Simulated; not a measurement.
## Relaxing ThGe (Fm-3m) (216 atoms)

Aim: bring ThGe (Fm-3m) (216 atoms) to a nearby minimum of the energy and see what moves.

Main program and level: unnamed code; Kohn-Sham DFT, revPBE, PAW (set soft_2), plane waves.

**1. Set-up**

The cell holds 216 atoms: 108 Th and 108 Ge. Its edges and angles: a = 18.138 Å, b = 18.138 Å, c = 18.138 Å, α = 90.0°, β = 90.0°, γ = 90.0°. It derives from ThGe (Fm-3m), repeated 3×3×3. ThGe, space group Fm-3m, structure from the Crystallography Open Database, 3 x 3 x 3 conventional cells; every coordinate displaced by a Gaussian of 0.02 Å.

What the set-up can't give: The Brillouin zone is sampled at Γ only, in a cell whose shortest periodic width is 18 Å. The levels lack spin–orbit coupling, which is large for the heavy elements here.

**2. Single point at the start**

The forces at the start show how far the geometry lies from a minimum of this functional.

File input.yaml:

```yaml
crystal:
  lattice:
    - [18.138, 0.0, 0.0]
    - [0.0, 18.138, 0.0]
    - [0.0, 0.0, 18.138]
  atoms:
    - { symbol: Th, position: [0.16609, 0.99994, 0.00213] }
    - { symbol: Th, position: [0.00084, 0.16542, 0.99959] }
    - { symbol: Th, position: [0.0017, 0.99919, 0.16669] }
    - { symbol: Th, position: [0.16542, 0.16746, 0.16669] }
    - { symbol: Ge, position: [0.99867, 0.00217, 0.00193] }
    - { symbol: Ge, position: [0.99767, 0.16742, 0.16867] }
    - { symbol: Ge, position: [0.16759, 0.00132, 0.16717] }
    - { symbol: Ge, position: [0.16678, 0.16554, 0.00074] }
    - { symbol: Th, position: [0.16738, 0.99935, 0.33229] }
    - { symbol: Th, position: [0.00099, 0.16627, 0.33313] }
    - { symbol: Th, position: [0.99942, 0.99908, 0.49853] }
    - { symbol: Th, position: [0.1671, 0.16712, 0.50103] }
    - { symbol: Ge, position: [0.99976, 0.00094, 0.33259] }
    - { symbol: Ge, position: [0.00012, 0.16727, 0.50101] }
    - { symbol: Ge, position: [0.16694, 0.00061, 0.50066] }
    - { symbol: Ge, position: [0.16429, 0.16559, 0.33261] }
    - { symbol: Th, position: [0.16667, 0.00123, 0.6667] }
    - { symbol: Th, position: [0.99815, 0.16708, 0.66626] }
    - { symbol: Th, position: [0.00071, 0.00146, 0.83232] }
    - { symbol: Th, position: [0.16482, 0.16613, 0.83288] }
    - { symbol: Ge, position: [0.00015, 0.9992, 0.66744] }
    - { symbol: Ge, position: [0.00165, 0.1683, 0.8336] }
    - { symbol: Ge, position: [0.16666, 0.00064, 0.83311] }
    - { symbol: Ge, position: [0.16611, 0.16714, 0.66808] }
    - { symbol: Th, position: [0.1677, 0.3359, 0.00013] }
    - { symbol: Th, position: [0.00186, 0.50066, 0.99791] }
    - { symbol: Th, position: [0.00084, 0.3339, 0.16779] }
    - { symbol: Th, position: [0.16764, 0.49917, 0.16554] }
    - { symbol: Ge, position: [0.99912, 0.33288, 0.0003] }
    - { symbol: Ge, position: [0.99975, 0.49894, 0.1672] }
    - { symbol: Ge, position: [0.16571, 0.33261, 0.16543] }
    - { symbol: Ge, position: [0.16776, 0.4987, 0.99915] }
    [... 178 atom lines left out ...]
    - { symbol: Th, position: [0.66589, 0.66729, 0.83196] }
    - { symbol: Th, position: [0.8333, 0.83222, 0.83391] }
    - { symbol: Ge, position: [0.66794, 0.66645, 0.66604] }
    - { symbol: Ge, position: [0.66401, 0.83254, 0.8336] }
    - { symbol: Ge, position: [0.83429, 0.66644, 0.83363] }
    - { symbol: Ge, position: [0.8343, 0.82959, 0.66642] }
kpoints:
  mp_grid: { grid: [1, 1, 1] }
hamiltonian:
  xc: revpbe
scf:
  occupations: { method: gaussian, width: 0.025 }
output:
  forces: true
  stress: true
  populations: true
  dos:
    method: { smearing: { sigma: 0.15 } }
    de: 0.1
    projected: { site_lists: { Ge: [Ge], Th: [Th] } }
  eigenvalues: true
```

Started as:

```console
$ dft run input.yaml --threads 5 --pin off --max-ram 76800MiB --backend cuda --events-out ev --progress --plain --runs-dir out
```

Numbers of over 12 decimals in the logs are rounded to 6 here.

Output:

```text
Th: projections on atomic orbitals take those of the free atom [Xe 4f14 5d10] 5f0 6s2 6p6 6d2 7s2, of charge +0.00 (hamiltonian.pseudopotentials.projection_atoms); the dataset's partial waves leave at most 9.8e-5 of an orbital's norm unspanned inside its sphere
Engine: dft, x86_64-unknown-linux-gnu
Pseudopotentials: kind: paw
Pseudopotential: Th, paw, valence charge 12, recommended cutoff 420 eV (normal), Th.paw
Pseudopotential: Ge, paw, valence charge 14, recommended cutoff 420 eV (normal), Ge.paw
[... 5 lines on functional and potentials left out ...]
device memory: the entry about to start is reckoned to put 26.6 GiB on a device that reports 65.0 GiB free
GPU FFT provider: cuFFT
GPU libraries: cuBLAS 13.8.2, cuFFT 12.4.0, cuSOLVER 12.3.4
Crystal: 216 atoms, lattice volume = 5967.167 Å³
Basis set: ecut = 420 eV, 116681 PW (Γ), exchange–correlation on 250×250×250 points (8 copies of the dense FFT grid, shifted against one another)
Bands: 1685, of which v1, the nominal top of the filled ones, is band 1404 counted from 1 (1403 counted from 0)
Symmetry: 1 space group operations
Space group: P1 (ITA 1), of the structure as read, at distance tolerance 1.8e-4 Å
k-points: 1
[... 7 lines on functional and potentials left out ...]
Initial density: superposition of atomic densities (neutral atoms: chi_scale 0, normalization atom), corrected by the library's trained network
Initial wavefunctions: pseudopotential atomic-orbital guess
GPU buffer pool allocated for 1953125 grid points (all kernels)
GPU transforms: local potential and band sums: pruned to the plane-wave sphere, on 125×125×125
Functional: x = revpbe(κ = 1.245, μ = 0.219515), c = pbe(β = 0.066725)
SCF iter   1: F=—  HF=-1895100.534599 eV  |F-HF|=—  |Δ(HF+E_count)|=         —  Δρ=1.58e-3  dr2=1.98e-1  ethr=1.77e-3  ⟨swp⟩=6.0  Hψ=6045  notcnv=0  defer=39
preconditioner: auto → Resta (q_TF=auto, 2.406 Å⁻¹)  ε∞=3.2  [insulator: Δε(μ)=0.132 eV  Ē_g=16.504 eV  σ=0.025 eV  W_gap=1.00  n_scr=1364 (ndim 8)  ℏωp=24.5 eV  f_vac=0.000  D(μ)=0.14/eV (n_scr^D=0)  ε∞_Penn≈3.2]
SCF iter   2: F=—  HF=-1895100.382493 eV  |F-HF|=—  |Δ(HF+E_count)|=   1.52e-1  Δρ=8.02e-4  dr2=5.61e-2  ethr=7.06e-6  ⟨swp⟩=2.0  Hψ=3363  notcnv=0  defer=252
SCF iter   3: F=—  HF=-1895100.378711 eV  |F-HF|=—  |Δ(HF+E_count)|=   3.78e-3  Δρ=4.19e-4  dr2=1.86e-2  ethr=2.00e-6  ⟨swp⟩=2.0  Hψ=1857  notcnv=0  defer=252
SCF iter   4: F=—  HF=-1895100.376802 eV  |F-HF|=—  |Δ(HF+E_count)|=   1.91e-3  Δρ=1.22e-4  dr2=9.56e-3  ethr=6.63e-7  ⟨swp⟩=2.0  Hψ=1857  notcnv=0  defer=252
SCF iter   5: F=—  HF=-1895100.384471 eV  |F-HF|=—  |Δ(HF+E_count)|=   7.67e-3  Δρ=4.74e-5  dr2=2.31e-4  ethr=3.41e-7  ⟨swp⟩=2.0  Hψ=2509  notcnv=0  defer=252
SCF iter   6: F=—  HF=-1895100.376960 eV  |F-HF|=—  |Δ(HF+E_count)|=   7.51e-3  Δρ=1.62e-5  dr2=7.99e-5  ethr=8.24e-9  ⟨swp⟩=2.0  Hψ=1750  notcnv=0  defer=252
SCF iter   7: F=—  HF=-1895100.376644 eV  |F-HF|=—  |Δ(HF+E_count)|=   3.15e-4  Δρ=5.59e-6  dr2=7.74e-6  ethr=2.85e-9  ⟨swp⟩=2.0  Hψ=2506  notcnv=0  defer=252
SCF iter   8: F=—  HF=-1895100.376645 eV  |F-HF|=—  |Δ(HF+E_count)|=   4.52e-7  Δρ=1.96e-6  dr2=1.43e-6  ethr=2.76e-10  ⟨swp⟩=2.0  Hψ=1750  notcnv=0  defer=252
SCF iter   9: F=—  HF=-1895100.376645 eV  |F-HF|=—  |Δ(HF+E_count)|=   2.07e-8  Δρ=9.11e-7  dr2=1.78e-7  ethr=5.08e-11  ⟨swp⟩=2.0  Hψ=1750  notcnv=0  defer=252
SCF iter  10: F=-1895100.376645 eV  HF=-1895100.376645 eV  |F-HF|=1.26e-8  |Δ(HF+E_count)|=   3.07e-8  Δρ=4.13e-7  dr2=2.11e-8  ethr=3.56e-12  ⟨swp⟩=16.0  Hψ=6390  notcnv=0
SCF 1 converged in 10 iterations: F = -1895100.376645 eV  dr2 = 2.11e-8
  greatest PAW one-centre occupation: 0.998 electrons in one spin orbital (limit 2), on the Ge atom at site 206 (counted from 0), in its partial waves of l = 2
SCF converged after 10 iterations
Free energy (F): -1895100.376645 eV
Harris-Foulkes:  -1895100.376645 eV  (|F-HF|=1.26e-8)
Internal energy: -1895100.376624 eV  (E = F + TS)
E sigma→0 (E₀):  -1895100.376635 eV
Entropy (-TS):   -0.000021 eV (-0.000 meV/atom)
Fermi energy:    12.203505 eV
--- Per-component energies (eV) ---
  E_band       = -13209.316328
  E_kinetic    = 36242.261772
  E_local      = -302260.027450  (includes V_loc(G=0)·N_el)
  E_nonlocal   = 61995.899185
  E_hartree    = 127683.100808
  E_xc         = -50240.230120
  E_vxc        = -26166.373873  (∫ρ·V_xc dr)
  E_paw        = -1520978.189542  (= ΣΔE_a)
  E_vpaw       = -38387.283494  (= ΣTr[D̂ρ^β])
  E_aug_tail   = 0.030848  (compensation charges beyond the density's cutoff)
  E_ewald      = -247526.228250
  E_core_change = -16.993875  (= ΣΔE_core)
  E_smearing   = -0.000021  (= −TS)
  E_closure    = 0.000000  (closes the sum)
  Σ components = -1895100.376645   (vs F -1895100.376645, Δ=0.00e0)
--- Forces (eV/Å), atoms counted from 1 ---
  atom   1  Th     0.01301967    -0.00659472    -0.27392791
  atom   2  Th    -0.01013723     0.33398522     0.17695467
  atom   3  Th    -0.22535049     0.11595592     0.09927940
  atom   4  Th     0.04770153    -0.10140718    -0.02696137
  atom   5  Ge     0.15221956    -0.38009957    -0.26529847
  atom   6  Ge     0.23262926    -0.11811096    -0.25317886
  atom   7  Ge     0.02138632    -0.17710225     0.00042803
  atom   8  Ge     0.02418324     0.21872137    -0.09652916
  atom   9  Th    -0.14134707     0.07685221     0.26092187
  atom  10  Th    -0.35356879     0.11038832     0.16297321
  atom  11  Th     0.05047652     0.20912283     0.24912040
  atom  12  Th    -0.05365657    -0.17800510    -0.11917491
  atom  13  Ge    -0.06594376    -0.11109807     0.01930213
  atom  14  Ge     0.00687060    -0.12643442    -0.11360045
[...]
atom 215  Ge    -0.07943705     0.04144179     0.01534779
  atom 216  Ge    -0.15645059     0.44969019     0.09016588
  max |Σ_I F_I| component: 7.14e-6 eV/Å
--- Stress (GPa, compression-positive) ---
        2.683400      -0.002010       0.001772
       -0.002010       2.692454      -0.002314
        0.001772      -0.002314       2.698611
  P = ⅓ Tr σ = 2.6915 GPa (26.915 kbar)
--- Band table (eV) ---
  k-point 0: bands = ["-27.2871", "-27.2772", "-27.2704", "-27.2703", [... 1669 levels ...], "14.1752", "14.1764", "14.2614", "14.2633", "14.2636", "14.2646", "14.2659", "14.2666", "14.2674", "14.2684", "14.2692", "14.2697"]
--- Löwdin populations: 216 sites ---
  site symbol       q [e]
     0     Th     11.6265
     1     Th     11.6299
     2     Th     11.6213
[...]
215     Ge     14.3518
  spilling = 0.001078 (of n_electrons = 2808.000000)
```

Run time: 15 s. Hardware: 1 × NVIDIA H100 80GB HBM3 with 5 threads of AMD EPYC 7R13 (Zen 3), shared host; peak memory 4.1 GiB.

Reading the cycles: dr2 is the Hartree energy of the density residual (eV), the measure of convergence; HF is the Harris–Foulkes estimate of the energy, which meets the free energy F at convergence.

That memory is the host's; the program planned up to 26.6 GiB on the GPU.

The run gave:

```yaml
free_energy: -1895100.3766 eV
free_energy_per_atom: -8773.6129 eV/atom
scf_cycles: 10
pressure: 2.691 GPa
r_m_s_force_component: 0.1729 eV/Å
longest_force: 0.5981 eV/Å
fermi_energy: 12.2 eV
spacing_of_highest_filled_and_lowest_empty_level: 0.1382 eV
spilling_of_the_projection: 0.001078
```

The r.m.s. force component of 0.17 eV/Å and the pressure of 2.7 GPa set the starting point.

Length of the force by element:

```
element  coordination  atoms  mean length of the force (eV/Å)  spread   least   most
     Ge           all    108                            0.244   0.109  0.0525  0.598
     Th           all    108                            0.307   0.115   0.115  0.580
```

**3. Relaxation**

With the cell held, the atoms are moved downhill towards a nearby minimum.

input.yaml, the sections that differ from step 2:

```yaml
output:
  forces: true
relax:
  f_tol: 0.05
  max_steps: 200
# crystal, kpoints, hamiltonian, scf: as in step 2
```

Output:

```text
[...]
GPU FFT provider: cuFFT
GPU libraries: cuBLAS 13.8.2, cuFFT 12.4.0, cuSOLVER 12.3.4
Crystal: 216 atoms, lattice volume = 5967.167 Å³
Basis set: ecut = 420 eV, 116681 PW (Γ), exchange–correlation on 250×250×250 points (8 copies of the dense FFT grid, shifted against one another)
Bands: 1685, of which v1, the nominal top of the filled ones, is band 1404 counted from 1 (1403 counted from 0)
Symmetry: 1 space group operations
[...]
k-points: 1
[...]
GPU buffer pool allocated for 1953125 grid points (all kernels)
[...]
SCF iter   1: F=—  HF=-1895100.534593 eV  |F-HF|=—  |Δ(HF+E_count)|=         —  Δρ=1.58e-3  dr2=1.98e-1  ethr=1.77e-3  ⟨swp⟩=6.0  Hψ=6045  notcnv=0  defer=39
[...]
SCF iter   7: F=-1895100.376640 eV  HF=-1895100.376646 eV  |F-HF|=5.60e-6  |Δ(HF+E_count)|=   7.78e-6  Δρ=5.54e-6  dr2=7.87e-6  ethr=2.23e-9  ⟨swp⟩=3.0  Hψ=3417  notcnv=0
SCF 1 converged in 7 iterations: F = -1895100.376640 eV  dr2 = 7.87e-6
[...]
relax step   1: F+E_penalty+E_count = -1895100.37664024 eV  Δ(F+E_penalty+E_count) = +0.000e0 eV  max|allowed force component| = 5.580e-1 eV/Å  Δτ_max = 0.0000 Å  (7 SCF iters, dr2 threshold 6.25e-5 eV, accepted)
[...]
relax step   2: F+E_penalty+E_count = -1895098.86225675 eV  Δ(F+E_penalty+E_count) = +1.514e0 eV  max|allowed force component| = 1.111e0 eV/Å  Δτ_max = 0.1937 Å  (9 SCF iters, dr2 threshold 1.95e-5 eV, rejected (line search))
[...]
relax step   3: F+E_penalty+E_count = -1895101.39125948 eV  Δ(F+E_penalty+E_count) = -1.015e0 eV  max|allowed force component| = 2.352e-2 eV/Å  Δτ_max = 0.0921 Å  (11 SCF iters, accepted)
SCF converged after 11 iterations
Free energy (F): -1895101.391259 eV
[...]
Internal energy: -1895101.391258 eV  (E = F + TS)
E sigma→0 (E₀):  -1895101.391259 eV
Entropy (-TS):   -0.000001 eV (-0.000 meV/atom)
Fermi energy:    12.206844 eV
[...]
--- Forces (eV/Å), atoms counted from 1 ---
  atom   1  Th    -0.00266391     0.00288022    -0.00602509
  atom   2  Th    -0.00834239    -0.00103236    -0.00100090
  atom   3  Th    -0.00042964    -0.01385969     0.00164882
  atom   4  Th     0.01200199    -0.00413910     0.00354077
  atom   5  Ge     0.00876692    -0.00245280     0.00067195
  atom   6  Ge     0.00907288     0.00118029     0.00298210
  atom   7  Ge    -0.00267665    -0.00110507     0.00156880
  atom   8  Ge     0.00809436     0.00624560    -0.00116615
  atom   9  Th    -0.00290463     0.01690227     0.00156630
  atom  10  Th    -0.00276355    -0.00468255    -0.01314585
  atom  11  Th     0.01481817     0.00588870     0.00845422
  atom  12  Th     0.00753163     0.00658544     0.00170792
  atom  13  Ge     0.00226567     0.00263480    -0.00077213
  atom  14  Ge    -0.00247030    -0.01519082    -0.00421685
[...]
atom 215  Ge     0.00346481    -0.00520948    -0.00055222
  atom 216  Ge    -0.00024219     0.00295651    -0.00741491
  max |Σ_I F_I| component: 8.81e-6 eV/Å
--- Relaxed structure (3 steps of the walk, 2 accepted, 0 SCFs on fresh bases) ---
  F+E_penalty+E_count = -1895101.39125948 eV   max|allowed force component| = 2.352e-2 eV/Å
  atoms:
    - { symbol: Th, position: [0.166713, 0.999941, 0.000218491] }
    - { symbol: Th, position: [0.000167825, 0.166671, 1.000067] }
    - { symbol: Th, position: [-8.642265443991905e-5, 1.000049, 0.166794] }
    - { symbol: Th, position: [0.166481, 0.166599, 0.166732] }
[...]
- { symbol: Ge, position: [0.833334, 0.833139, 0.666761] }
```

It took 20 s on 1 × NVIDIA H100 80GB HBM3 with 5 threads; peak memory 1.9 GiB.

That memory is the host's; the program planned up to 26 GiB on the GPU.

The steps of the relaxation:

```
step  energy less that of the first step (eV)  largest force component (eV/Å)
   1                                   0.0000                          0.5580
   2                                   1.5144                          1.1110
   3                                  -1.0146                          0.0235
```

Relaxation step 2 was tried and not accepted.

The atoms that moved most (Å):

```
 atom      dx      dy      dz  length
Ge200   0.015   0.055  -0.072   0.092
Ge111  -0.030  -0.066   0.017   0.074
 Ge64  -0.051  -0.010  -0.045   0.069
Th131  -0.018   0.006   0.065   0.068
Ge216  -0.018   0.064   0.006   0.067
Th132   0.055  -0.016   0.028   0.063
Ge189   0.012   0.012   0.057   0.059
  Ge5   0.024  -0.039  -0.034   0.057
```

The relaxation changed the energy by -4.70 meV/atom, and atoms moved by 0.034 Å r.m.s., 0.092 Å at most.

**4. Local order after relaxation**

Bonds before and after, by the cutoffs listed below:

```csv
pair,bonds before,bonds after,mean before (Å),mean after (Å),spread before (Å),spread after (Å)
Ge-Th,648,648,3.023,3.023,0.029,0.001
```

Density 9.16 g/cm³, 27.63 Å³ an atom.

Pair distribution functions g(r), in bins of 0.1 Å:

```csv
r (Å),total,Ge-Ge,Ge-Th,Th-Th
2.95,0.00,0.00,0.00,0.00
3.05,14.40,0.00,28.80,0.00
3.15,0.00,0.00,0.00,0.00
3.25,0.00,0.00,0.00,0.00
3.35,0.00,0.00,0.00,0.00
3.45,0.00,0.00,0.00,0.00
3.55,0.00,0.00,0.00,0.00
3.65,0.00,0.00,0.00,0.00
3.75,0.00,0.00,0.00,0.00
3.85,0.00,0.00,0.00,0.00
3.95,0.00,0.00,0.00,0.00
4.05,0.00,0.00,0.00,0.00
4.15,0.00,0.00,0.00,0.00
4.25,14.40,28.90,0.00,28.90
4.35,0.00,0.00,0.00,0.00
4.45,0.00,0.00,0.00,0.00
4.55,0.00,0.00,0.00,0.00
4.65,0.00,0.00,0.00,0.00
4.75,0.00,0.00,0.00,0.00
4.85,0.00,0.00,0.00,0.00
4.95,0.00,0.00,0.00,0.00
5.05,0.00,0.00,0.00,0.00
5.15,0.00,0.00,0.00,0.00
5.25,6.44,0.00,12.90,0.00
5.35,0.00,0.00,0.00,0.00
5.45,0.00,0.00,0.00,0.00
5.55,0.00,0.00,0.00,0.00
5.65,0.00,0.00,0.00,0.00
5.75,0.00,0.00,0.00,0.00
5.85,0.00,0.00,0.00,0.00
5.95,0.00,0.00,0.00,0.00
6.05,3.63,7.27,0.00,7.27
6.15,0.00,0.00,0.00,0.00
6.25,0.00,0.00,0.00,0.00
6.35,0.00,0.00,0.00,0.00
6.45,0.00,0.00,0.00,0.00
6.55,0.00,0.00,0.00,0.00
6.65,0.00,0.00,0.00,0.00
6.75,11.50,0.00,23.00,0.00
6.85,0.00,0.00,0.00,0.00
6.95,0.00,0.00,0.00,0.00
7.05,0.00,0.00,0.00,0.00
7.15,0.00,0.00,0.00,0.00
7.25,0.00,0.00,0.00,0.00
```

Bonds by pair of elements; cutoffs follow the first minimum of g(r), held within bounds set by covalent radii, and pairs that aren't listed don't count as bonded:

```
pair A-B  cutoff (Å)  bonds  mean length (Å)  spread (Å)  shortest (Å)  B about A  A about B
   Ge-Th        3.81    648             3.02       0.001          3.02          6          6
```

How many atoms have how many bonded neighbours:

```
element  mean    6
     Ge     6  108
     Th     6  108
```

Bond angles (no mean is given where the spread exceeds 20°):

```csv
angle,count,mean (°),spread (°)
Ge-Th-Ge,1620,-,-
Th-Ge-Th,1620,-,-
```

For some of the pairs, g(r) has its first main peak near 4.28 Å (Ge-Ge), 3.02 Å (Ge-Th) and 4.28 Å (Th-Th). By these cutoffs all Ge atoms have 6 and all Th atoms have 6 bonded neighbours.

(Continued in part 2 of 3.)

[Logs are printed without paths, hosts, clocks, repeated set-up lines and the standing remarks that a program may print on its own settings, such as how far it seeks lower states.]

[Hosts, paths, dates, database ids (printed as entryN), source tags and the programs' standing remarks are cut or masked in the printed files.]
